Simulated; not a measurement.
Unnamed-code run on Ta (Pm-3m, 1 atom in the cell): self-consistent single point.

Method of the run: PBE (plane waves, PAW; the unnamed code).

The change in words: lattice scaled by 1.03. Reference geometry:
```yaml
crystal:
  lattice:
    - [2.72829, 0.00000, 0.00000]
    - [0.00000, 2.72829, 0.00000]
    - [0.00000, 0.00000, 2.72829]
  atoms:
    - { symbol: Ta, position: [0.00000, 0.00000, 0.00000] }
```

Reference input (self-consistent single point, DFT, PBE, plane waves, default PAW files): basis.ecutwfc = 30.9 Ry; kpoints.mp_grid.grid = 16 16 16; hamiltonian.xc = pbe; hamiltonian.pseudopotentials = {kind: paw}, with the files named one by one; scf.occupations.method = cold; scf.occupations.width = 0.0147 Ry. This run's input differs from it in these lines:

```diff
@@ -3,5 +3,5 @@
   lattice:
-    - [2.72829100, 0.00000000, 0.00000000]
-    - [0.00000000, 2.72829100, 0.00000000]
-    - [0.00000000, 0.00000000, 2.72829100]
+    - [2.81014000, 0.00000000, 0.00000000]
+    - [0.00000000, 2.81014000, 0.00000000]
+    - [0.00000000, 0.00000000, 2.81014000]
   atoms:
```

Output (repeated stretches shortened):

```
SCF iter   1: F=—  HF=-9931.085113 eV  |F-HF|=—  |Δ(HF+E_count)|=         —  Δρ=2.03e-3  dr2=4.38e-4  ethr=1.77e-3  ⟨swp⟩=5.1  Hψ=9689  notcnv=0
all-band conjugate gradients solve this SCF's bands
preconditioner: auto → none
SCF iter   2: F=—  HF=-9931.085068 eV  |F-HF|=—  |Δ(HF+E_count)|=   4.47e-5  S|Δr|=    0.00e0  Δρ=1.31e-3  dr2=1.92e-4  ethr=3.37e-6  ⟨swp⟩=2.0  Hψ=3975  notcnv=0
SCF iter   3: F=—  HF=-9931.085207 eV  |F-HF|=—  |Δ(HF+E_count)|=   1.39e-4  S|Δr|=    0.00e0  Δρ=3.30e-4  dr2=1.10e-5  ethr=1.47e-6  ⟨swp⟩=2.3  Hψ=2408  notcnv=0
SCF iter   4: F=—  HF=-9931.085221 eV  |F-HF|=—  |Δ(HF+E_count)|=   1.42e-5  S|Δr|=    0.00e0  Δρ=1.27e-4  dr2=1.39e-6  ethr=8.50e-8  ⟨swp⟩=1.7  Hψ=2126  notcnv=0
SCF iter   5: F=-9931.085221 eV  HF=-9931.085221 eV  |F-HF|=2.38e-8  |Δ(HF+E_count)|=   2.27e-7  S|Δr|=    0.00e0  Δρ=1.07e-5  dr2=2.93e-8  ethr=7.69e-10  ⟨swp⟩=3.5  Hψ=7262  notcnv=0
SCF 1 converged in 5 iterations: F = -9931.085221 eV  dr2 = 2.93e-8
Stability not checked (fill_not_monotonic)
Free energy (F): -9931.085221 eV
Internal energy: -9931.095610 eV  (E = F + TS)
E sigma→0 (E₀):  -9931.088684 eV
Entropy (-TS):   0.010389 eV (10.389 meV/atom)
Fermi energy:    14.545721 eV
--- Forces (eV/Å), atoms counted from 1 ---
  atom   1  Ta    -0.00000000    -0.00000000     0.00000000
--- Stress (GPa, compression-positive) ---
       -8.986171       0.000000      -0.000000
        0.000000      -8.986171       0.000000
       -0.000000       0.000000      -8.986171
  P = ⅓ Tr σ = -8.9862 GPa (-89.862 kbar)
  The stress holds the Pulay correction. Without it, at fixed plane waves, as pw.x and ABINIT print it: P = -9.0258 GPa
```

The run converged in 5 iterations. Against the reference run the free energy rises by 42.2 meV/atom and the pressure goes from 2.68 to -8.99 GPa.

The starting cell was generated: these elements placed on a structure prototype, without a prior relaxation; it need not be a known phase or ordering of this composition. For this run, on top of that: lattice scaled by 1.03. Spin polarisation is off. The unnamed code's pressure includes its estimate of the finite-basis (Pulay) stress.

Keys are those of the unnamed code.
